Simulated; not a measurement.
How a calculation on CsBr (P6_3/mmc, 8 atoms in the cell) responds to its settings

```xyz
8
Lattice="5.3715 0.0000 0.0000 -2.6858 4.6519 0.0000 0.0000 0.0000 23.1992" Properties=species:S:1:pos:R:3 pbc="T T T"
Cs     0.0000     3.1013     3.9671
Cs     2.6858     1.5506    15.5667
Cs     2.6858     1.5506    19.2322
Cs     0.0000     3.1013     7.6325
Br     0.0000     3.1013    13.9567
Br     2.6858     1.5506     2.3570
Br     2.6858     1.5506     9.2426
Br     0.0000     3.1013    20.8422
```

Base run A: PBE, self-consistent single point.

Its settings: kpoints.mp_grid.grid = 5 5 1; hamiltonian.xc = pbe; hamiltonian.pseudopotentials = {kind: paw} (the program's default PAW files); scf.occupations.method = cold; scf.occupations.width = 0.272 eV.

The starting cell was generated: these elements placed on a structure prototype, without a prior relaxation; it need not be a known phase or ordering of this composition. Its lattice was rescaled by a random factor within 2.5 % of one. In the base run, forces exceed 1 eV/Å. The program's pressure includes its estimate of the finite-basis (Pulay) stress.

ΔF is the free energy per atom less that of run A. 

Runs:
- B: scf.algorithm: default → direct_min
- C: scf.eigensolver.kind: default (the program chose band_cg) → davidson
- D: basis.precision: default → f64
- E: scf.self_checks: default → high

```tsv
run	ΔF (meV/atom)	pressure (GPa)	largest force (eV/Å)	gap on the mesh (eV)	iterations
A	0.00	-0.21	1.069	2.611	6
B	0.00	-0.21	1.069	2.611	9
C	0.00	-0.21	1.070	2.611	7
D	0.00	-0.21	1.069	2.611	6
E	0.00	-0.21	1.069	2.611	6
```

Runs B, C, D, E reached the same state as A (within 1 meV/atom). The fewest iterations to that state were 6 (A, D, E); the most were 9.

Keys are those of the program.
